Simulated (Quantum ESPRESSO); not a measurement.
Quantum ESPRESSO run on Li₃CuS₂ (P1, 12 atoms in the cell): self-consistent single point

Method: LDA (PZ), GBRV 1.5 ultrasoft (LDA) pseudopotentials (plane waves; Quantum ESPRESSO).

The input file:

```fortran
&CONTROL
   calculation = 'scf',
   prefix = 'Li3CuS2',
   outdir = './out',
   pseudo_dir = './',
   tprnfor = .true.,
   tstress = .true.,
/
&SYSTEM
   ibrav = 0,
   nat = 12,
   ntyp = 3,
   ecutwfc = 50,
   ecutrho = 400,
   occupations = 'smearing',
   smearing = 'fd',
   degauss = 0.000734986,
/
&ELECTRONS
   conv_thr = 1.0d-9,
/
ATOMIC_SPECIES
Li     6.9400  li_lda_v1.4.uspp.F.UPF
Cu    63.5460  cu_lda_v1.2.uspp.F.UPF
S     32.0600  s_lda_v1.4.uspp.F.UPF
ATOMIC_POSITIONS {alat}
Li    0.4063900090    0.4269738089   -0.2139033580
Li   -0.0004890427    0.3722518993    0.6418895596
Li    0.0011440983    0.3851158089    0.2108719022
Li    0.4078980270    0.4240849414    0.2152677929
Li    0.4089746571   -0.0014162693    0.2180341092
Li   -0.0005777737    0.8007433695    0.2194867804
Cu    0.0001022246    0.0023255786    0.4276870589
Cu    0.0003904982   -0.0003387780    0.0013614219
S     0.5991031023    0.2117668615   -0.0036047767
S    -0.1891671246    0.5940734681    0.4309298515
S     0.1837663919    0.5905907331    0.0029036207
S     0.2269587601    0.2173208903    0.4316025996
K_POINTS {automatic}
2 3 2  0 0 0
CELL_PARAMETERS {angstrom}
  -2.8452400000     5.5993350000     2.9950000000
   2.8452400000    -5.5993350000     2.9950000000
   2.8452400000     5.5993350000    -2.9950000000
```

Output (repeated stretches shortened):

```
     G-vector sticks info
     --------------------
     sticks:   dense  smooth     PW     G-vecs:    dense   smooth      PW
     Sum        4263    2137    605               173953    61547    9433

     bravais-lattice index     =            0
     lattice parameter (alat)  =      13.1493  a.u.
     unit-cell volume          =    1287.9790 (a.u.)^3
     number of atoms/cell      =           12
     number of atomic types    =            3
     number of electrons       =        80.00
     number of Kohn-Sham states=           48
     kinetic-energy cutoff     =      50.0000  Ry
     charge density cutoff     =     400.0000  Ry
     scf convergence threshold =      1.0E-09
     mixing beta               =       0.7000
     number of iterations used =            8  plain     mixing
     Exchange-correlation=  SLA  PZ   NOGX NOGC
                           (   1   1   0   0   0   0   0)

     crystal axes: (cart. coord. in units of alat)
               a(1) = (  -0.408899   0.804698   0.430421 )
               a(2) = (   0.408899  -0.804698   0.430421 )
               a(3) = (   0.408899   0.804698  -0.430421 )

     reciprocal axes: (cart. coord. in units 2 pi/alat)
               b(1) = (  0.000000  0.621351  1.161653 )
               b(2) = (  1.222797  0.000000  1.161653 )
               b(3) = (  1.222797  0.621351  0.000000 )

     ./li_lda_v1.4.uspp.F.UPF
     Pseudo is Ultrasoft, Zval =  3.0
     Using radial grid of  751 points,  5 beta functions with:
     Q(r) pseudized with 10 coefficients,  rinner =    1.150   1.150   1.150

     ./cu_lda_v1.2.uspp.F.UPF
     Pseudo is Ultrasoft + core correction, Zval = 19.0
     Using radial grid of  867 points,  6 beta functions with:
     Q(r) pseudized with  8 coefficients,  rinner =    1.150   1.150   1.150
                                                       1.150   1.150

     ./s_lda_v1.4.uspp.F.UPF
     Pseudo is Ultrasoft + core correction, Zval =  6.0
     Using radial grid of  907 points,  6 beta functions with:
     Q(r) pseudized with  8 coefficients,  rinner =    1.300   1.300   1.300
                                                       1.300   1.300

     atomic species   valence    mass     pseudopotential
     Li                3.00     6.94000     Li( 1.00)
     Cu               19.00    63.54600     Cu( 1.00)
     S                 6.00    32.06000     S ( 1.00)

     No symmetry found

   Cartesian axes

     site n.     atom                  positions (alat units)
         1        Li     tau(   1) = (   0.4063900   0.4269738  -0.2139034  )
         2        Li     tau(   2) = (  -0.0004890   0.3722519   0.6418896  )
         3        Li     tau(   3) = (   0.0011441   0.3851158   0.2108719  )
         4        Li     tau(   4) = (   0.4078980   0.4240849   0.2152678  )
         5        Li     tau(   5) = (   0.4089747  -0.0014163   0.2180341  )
         6        Li     tau(   6) = (  -0.0005778   0.8007434   0.2194868  )
         7        Cu     tau(   7) = (   0.0001022   0.0023256   0.4276871  )
         8        Cu     tau(   8) = (   0.0003905  -0.0003388   0.0013614  )
         9        S      tau(   9) = (   0.5991031   0.2117669  -0.0036048  )
        10        S      tau(  10) = (  -0.1891671   0.5940735   0.4309299  )
        11        S      tau(  11) = (   0.1837664   0.5905907   0.0029036  )
        12        S      tau(  12) = (   0.2269588   0.2173209   0.4316026  )

     number of k points=    19  Fermi-Dirac smearing, width (Ry)=  0.0007
                       cart. coord. in units 2pi/alat
        k(    1) = (   0.0000000   0.0000000   0.0000000), wk =   0.1666667
        k(    2) = (  -0.6113985  -0.3106754   0.0000000), wk =   0.0833333
        k(    3) = (   0.4075990   0.0000000   0.3872177), wk =   0.1666667
   [... 16 lines left out ...]

     Dense  grid:   173953 G-vectors     FFT dimensions: (  90,  90,  90)

     Smooth grid:    61547 G-vectors     FFT dimensions: (  60,  60,  60)

     Initial potential from superposition of free atoms

     starting charge      75.2953, renormalised to      80.0000

     Self-consistent Calculation

     iteration #  1     ecut=    50.00 Ry     beta= 0.70
     Davidson diagonalization with overlap
     ethr =  1.00E-02,  avg # of iterations =  4.1

     total energy              =    -877.28004064 Ry
     estimated scf accuracy    <     138.49266700 Ry

     iteration #  2     ecut=    50.00 Ry     beta= 0.70
     Davidson diagonalization with overlap
     ethr =  1.00E-02,  avg # of iterations =  8.5

     total energy              =    -965.22154683 Ry
     estimated scf accuracy    <     472.17204675 Ry

     iteration #  3     ecut=    50.00 Ry     beta= 0.70
     Davidson diagonalization with overlap
     ethr =  1.00E-02,  avg # of iterations =  6.8

     total energy              =    -997.81940021 Ry
     estimated scf accuracy    <      50.76644208 Ry

   [... 20 blocks of this kind left out ...]

     iteration # 24     ecut=    50.00 Ry     beta= 0.70
     Davidson diagonalization with overlap
     ethr =  5.54E-12,  avg # of iterations =  5.2

     total energy              =    -990.16992053 Ry
     estimated scf accuracy    <          1.4E-09 Ry

     iteration # 25     ecut=    50.00 Ry     beta= 0.70
     Davidson diagonalization with overlap
     ethr =  1.76E-12,  avg # of iterations =  2.8

     End of self-consistent calculation

          k = 0.0000 0.0000 0.0000 (  7683 PWs)   bands (ev):

  -106.2953-106.1941 -64.3182 -64.1867 -64.0771 -64.0645 -63.9971 -63.9742
   -39.7221 -39.7043 -39.6922 -39.6815 -39.6620 -39.6116  -8.0480  -7.4897
    -7.3260  -7.2536  -0.2492   0.2775   0.8095   0.9257   0.9941   1.1883
     1.2062   1.2862   1.3247   1.9538   2.6973   2.8217   2.8814   2.9297
     2.9649   3.0112   3.1022   3.2014   3.2629   3.3342   3.3937   3.9182
     6.1486   7.0535   7.7401   8.2088   8.8663   9.9769  10.3568  10.4431

          k =-0.6114-0.3107 0.0000 (  7690 PWs)   bands (ev):

  -106.2953-106.1941 -64.3182 -64.1867 -64.0771 -64.0645 -63.9971 -63.9742
   -39.7194 -39.7034 -39.6923 -39.6849 -39.6620 -39.6116  -7.7440  -7.5592
    -7.5108  -7.3390  -0.2999   0.0991   0.9158   0.9533   1.1175   1.3374
     1.4355   1.4943   1.6711   1.9498   1.9923   2.1038   2.2977   2.6988
     2.8155   2.9003   2.9504   3.1742   3.4192   3.6045   3.8206   4.1952
     7.9598   8.0523   8.2188   8.5324   9.2487   9.7124   9.9896  10.3696

   [... 17 blocks of this kind left out ...]

     the Fermi energy is     5.3092 ev

!    total energy              =    -990.16992056 Ry
     estimated scf accuracy    <          4.3E-10 Ry
     smearing contrib. (-TS)   =       0.00000000 Ry
     internal energy E=F+TS    =    -990.16992056 Ry

     The total energy is F=E-TS. E is the sum of the following terms:
     one-electron contribution =    -962.82682884 Ry
     hartree contribution      =     496.51896749 Ry
     xc contribution           =    -129.81328852 Ry
     ewald contribution        =    -394.04877068 Ry

     convergence has been achieved in  25 iterations

     Forces acting on atoms (cartesian axes, Ry/au):

     atom    1 type  1   force =     0.00176469    0.00078262    0.00039055
     atom    2 type  1   force =    -0.00005495    0.00342887    0.00070478
     atom    3 type  1   force =    -0.00138374   -0.00502200    0.00365182
     atom    4 type  1   force =     0.00183606    0.00150315   -0.00073163
     atom    5 type  1   force =     0.00042839    0.00092119   -0.00098378
     atom    6 type  1   force =     0.00015728    0.00402485   -0.00213019
     atom    7 type  2   force =     0.00073606   -0.00017385    0.00048683
     atom    8 type  2   force =    -0.00190597    0.00229728    0.00031265
     atom    9 type  3   force =    -0.00508088    0.00438076    0.00530584
     atom   10 type  3   force =     0.00472546   -0.00895045    0.00091859
     atom   11 type  3   force =     0.01394045    0.00902593   -0.00486474
     atom   12 type  3   force =    -0.01516285   -0.01221834   -0.00306073

     Total force =     0.030981     Total SCF correction =     0.000044

          total   stress  (Ry/bohr**3)                   (kbar)     P=      -29.86
  -0.00022292  -0.00004731  -0.00000953          -32.79       -6.96       -1.40
  -0.00004731  -0.00021408  -0.00000441           -6.96      -31.49       -0.65
  -0.00000953  -0.00000441  -0.00017206           -1.40       -0.65      -25.31

   JOB DONE.
```

The run converged in 25 iterations.

The starting cell comes from a database of computed structures (which also holds hypothetical and non-ambient phases and stackings), without a prior relaxation at this level. Its atoms were displaced at random from the sites of space group no. 72.

Cost on one core of a shared machine: roughly 9 min.
